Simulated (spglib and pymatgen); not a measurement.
## La3AlCrS7 structure problem

```
CELL_PARAMETERS angstrom
     10.21405     0.00000     0.00000
     -5.10703     8.84563     0.00000
      0.00000     0.00000     6.05038
ATOMIC_POSITIONS crystal
  La 0.37406 0.23250 0.74591
  La 0.14156 0.37406 0.24591
  La 0.76750 0.14156 0.74591
  La 0.62594 0.76750 0.24591
  La 0.85844 0.62594 0.74591
  La 0.23250 0.85844 0.24591
  Al 0.66667 0.33333 0.16514
  Al 0.33333 0.66667 0.66514
  Cr 0.00000 0.00000 0.52676
  Cr 0.00000 0.00000 0.02676
  S  0.66667 0.33333 0.53328
  S  0.33333 0.66667 0.03328
  S  0.51945 0.09987 0.02163
  S  0.41958 0.51945 0.52163
  S  0.90013 0.41958 0.02163
  S  0.48055 0.90013 0.52163
  S  0.58042 0.48055 0.02163
  S  0.09987 0.58042 0.52163
  S  0.22918 0.14152 0.27875
  S  0.08766 0.22918 0.77875
  S  0.85848 0.08766 0.27875
  S  0.77082 0.85848 0.77875
  S  0.91234 0.77082 0.27875
  S  0.14152 0.91234 0.77875
```

### Question
Give the reciprocal lattice vectors (with 2π) and the volume of the Brillouin zone.

### Answer
rows in 1/Å:
```
0.6152  0.3552  0.0000
0.0000  0.7103  0.0000
0.0000  0.0000  1.0385
```

Zone volume 0.4538 Å⁻³.

### Question
How many irreducible k-points remain of a Γ-centred 6×6×8 mesh, with time reversal?

### Answer
40 of 288.

Structure: Materials Project mp-861904, relaxed with DFT. (spglib and pymatgen; tolerance 0.01 Å.)
